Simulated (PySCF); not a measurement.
Ga(Vi)3, SMILES C=[CH][Ga]([CH]=C)[CH]=C at its GFN2-xTB optimised geometry (Å):

```
16

Ga    -0.8444     0.0372     0.0000
C     -1.9137     1.7663     0.0000
C     -1.3966     2.9214    -0.4068
H     -2.9627     1.7547     0.3037
H     -1.9622     3.8457    -0.4412
H     -0.3651     2.9946    -0.7298
C     -1.8409    -1.7354     0.0065
C     -1.1827    -2.8739     0.2002
H     -2.9217    -1.7821    -0.1375
H     -1.6625    -3.8457     0.2215
H     -0.1088    -2.8820     0.3519
C      1.1874     0.0372     0.0000
C      1.8793     1.0522     0.5081
H      1.7468    -0.8091    -0.4018
H      2.9627     1.0773     0.5367
H      1.3829     1.9188     0.9281
```

Computed with B3LYP/def2-TZVP in PySCF. Cells within 0.4 Å of a nucleus heavier than hydrogen are left out (blank, or x).

Map of the HOMO−1 amplitude (bohr^(-3/2)) on the plane z = 0.0 Å; orbital energy -7.41 eV, overall sign arbitrary:

```
|4444444444444444444444444444444|
|4444444444444444444444444444444|
|4444444444444444444444444444444|
|4444444444444444444444444444444|
|4444444444444444444444444444444|
|4444444443333444444444444444444|
|4444444444333444444444444444444|
|4444444544323444444444444444444|
|4444455555433445444444444444444|
|4444555666644444444444555444444|
|4444555678xx3344444445555544444|
|4444555676xx1344544455555544444|
|4444455554101345554456665554444|
|4444445543222456665445555544444|
|4444444443224x5789x234555544444|
|444444444332xx379xx023444444444|
|4444444444334667884123444444444|
|4444444444334566664223444444444|
|4444445554333455554333444444444|
|4444455566xx3445544444444444444|
|4444455566xx3444444444444444444|
|4444455555543444444444444444444|
|444444555543x344444444444444444|
|444444444443x344444444444444444|
|4444444444433444444444444444444|
|4444444444444444444444444444444|
|4444444444444444444444444444444|
|4444444444444444444444444444444|
|4444444444444444444444444444444|
|4444444444444444444444444444444|
|4444444444444444444444444444444|
```
Scale: ten equal steps from -0.165 (start of '0') to 0.178 (end of '9'), in the order '0123456789'; x runs from -6.00 to 6.00, y from -6.00 (bottom) to 6.00 (top).
